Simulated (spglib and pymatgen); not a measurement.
# LiMg in C2/m

Space group C2/m (No. 12); a = 10.809 Å, b = 3.340 Å, c = 7.157 Å, α = γ = 90.00°, β = 108.91°

```json
[
 {"atom": "Li", "site": "4i", "symmetry": "m", "x": "0.3425", "y": "0.5000", "z": "0.1509"},
 {"atom": "Li", "site": "2b", "symmetry": "2/m", "x": "0.0000", "y": "0.5000", "z": "0.0000"},
 {"atom": "Mg", "site": "4i", "symmetry": "m", "x": "0.1744", "y": "0.0000", "z": "0.3132"},
 {"atom": "Mg", "site": "2d", "symmetry": "2/m", "x": "0.0000", "y": "0.5000", "z": "0.5000"}
]
```

### Question
Do the factor-group analysis of the Γ-point phonons.

### Answer
Point group 2/m, 6 atoms in the primitive cell, 18 modes. Γ = 4Ag + 2Bg + 4Au + 8Bu. Acoustic: Au + 2Bu. IR active: 3Au + 6Bu. Raman active: 4Ag + 2Bg. Silent: none. (Labels as in phonopy's character tables, standard setting.)

Structure: Materials Project mp-976262, relaxed with DFT. (spglib and pymatgen; tolerance 0.01 Å.)
